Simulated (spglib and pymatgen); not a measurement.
## Zr5Sn3 in P6₃/mcm

Space group P6₃/mcm (No. 193); a = b = 8.524 Å, c = 5.798 Å, α = β = 90.00°, γ = 120.00°

```json
[
 {"atom": "Zr", "site": "4d", "symmetry": "3.2", "x": "0.3333", "y": "0.6667", "z": "0.0000"},
 {"atom": "Zr", "site": "6g", "symmetry": "m2m", "x": "0.2493", "y": "0.2493", "z": "0.7500"},
 {"atom": "Sn", "site": "6g", "symmetry": "m2m", "x": "0.3909", "y": "0.3909", "z": "0.2500"}
]
```

Problem. Decompose the zone-centre vibrations into irreducible representations and say which are IR or Raman active.

Solution. Point group 6/mmm, 16 atoms in the primitive cell, 48 modes. Γ = 2A1g + 3A2g + B1g + 2B2g + 3E1g + 5E2g + 3A2u + 3B1u + 2B2u + 5E1u + 3E2u. Acoustic: A2u + E1u. IR active: 2A2u + 4E1u. Raman active: 2A1g + 3E1g + 5E2g. Silent: 3A2g + B1g + 2B2g + 3B1u + 2B2u + 3E2u. (Labels as in phonopy's character tables, standard setting.)

Coordinates from mp-510522 of the Materials Project (computed, not measured). By spglib and pymatgen, symprec 0.01 Å.
